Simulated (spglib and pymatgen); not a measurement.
## KRb2YF6: one structure

This cell was written in a non-standard basis with a shifted origin.

```yaml
crystal:
  lattice:
    - [-6.53800, 6.75063, 9.36716]
    - [0.04336, 6.75063, 9.36716]
    - [6.58136, 6.75063, 0.00000]
  atoms:
    - { symbol: F, position: [0.56359, 0.84892, 0.74685] }
    - { symbol: F, position: [0.96987, 0.03759, 0.10087] }
    - { symbol: F, position: [0.23031, 0.69491, 0.81939] }
    - { symbol: F, position: [0.77421, 0.46720, 0.22387] }
    - { symbol: F, position: [0.10615, 0.40131, 0.73715] }
    - { symbol: F, position: [0.19659, 0.54482, 0.14625] }
    - { symbol: F, position: [0.42597, 0.26530, 0.69639] }
    - { symbol: F, position: [0.63659, 0.88358, 0.17341] }
    - { symbol: F, position: [0.59781, 0.31470, 0.28107] }
    - { symbol: F, position: [0.00359, 0.18768, 0.77401] }
    - { symbol: F, position: [0.09403, 0.33119, 0.18311] }
    - { symbol: F, position: [0.60237, 0.41780, 0.63919] }
    - { symbol: K, position: [0.60009, 0.86625, 0.46013] }
    - { symbol: K, position: [0.10009, 0.86625, 0.46013] }
    - { symbol: Rb, position: [0.88121, 0.83699, 0.25205] }
    - { symbol: Rb, position: [0.29365, 0.92455, 0.16449] }
    - { symbol: Rb, position: [0.31897, 0.89551, 0.66821] }
    - { symbol: Rb, position: [0.90653, 0.80795, 0.75577] }
    - { symbol: Y, position: [0.60009, 0.86625, 0.96013] }
    - { symbol: Y, position: [0.10009, 0.86625, 0.96013] }
```

Q: Find the space group, the conventional cell and the occupied Wyckoff positions.

A: Monoclinic, point group 2/m, Pearson symbol mP20; the primitive cell holds 20 atoms. Sites, in one of the equivalent choices of origin:

Space group P2₁/c (No. 14); a = 6.581 Å, b = 6.751 Å, c = 11.423 Å, α = 90.00°, β = 124.91°, γ = 90.00°

| atom | site | symmetry | x | y | z |
|---|---|---|---|---|---|
| K | 2d | -1 | 0.5000 | 0.0000 | 0.5000 |
| Rb | 4e | 1 | 0.7373 | 0.0438 | 0.2481 |
| Y | 2a | -1 | 0.0000 | 0.0000 | 0.0000 |
| F | 4e | 1 | 0.2306 | 0.2671 | 0.0538 |
| F | 4e | 1 | 0.3121 | 0.8181 | 0.0411 |
| F | 4e | 1 | 0.1353 | 0.9612 | 0.2249 |

The structure is the DFT-relaxed one (GGA, GGA+U or r2SCAN) of Materials Project entry mp-7012. Worked out with spglib and pymatgen to 0.01 Å.
